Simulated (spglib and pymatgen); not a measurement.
Space group C2/m (No. 12); a = 7.260 Å, b = 11.417 Å, c = 6.790 Å, α = γ = 90.00°, β = 104.33°

```json
[
 {"atom": "Rb", "site": "4i", "symmetry": "m", "x": "0.1303", "y": "0.5000", "z": "0.3469"},
 {"atom": "Rb", "site": "4h", "symmetry": "2", "x": "0.5000", "y": "0.3017", "z": "0.5000"},
 {"atom": "Rb", "site": "4g", "symmetry": "2", "x": "0.0000", "y": "0.2678", "z": "0.0000"},
 {"atom": "Al", "site": "4i", "symmetry": "m", "x": "0.1561", "y": "0.0000", "z": "0.1463"},
 {"atom": "O", "site": "8j", "symmetry": "1", "x": "0.2733", "y": "0.1265", "z": "0.2620"},
 {"atom": "O", "site": "4i", "symmetry": "m", "x": "0.0990", "y": "0.0000", "z": "0.8679"}
]
```

Q: Decompose the zone-centre vibrations into irreducible representations and say which are IR or Raman active.

A: Point group 2/m, 14 atoms in the primitive cell, 42 modes. Γ = 11Ag + 10Bg + 8Au + 13Bu. Acoustic: Au + 2Bu. IR active: 7Au + 11Bu. Raman active: 11Ag + 10Bg. Silent: none. (Labels as in phonopy's character tables, standard setting.)

Structure: Materials Project mp-14951, relaxed with DFT. Worked out with spglib and pymatgen to 0.01 Å.
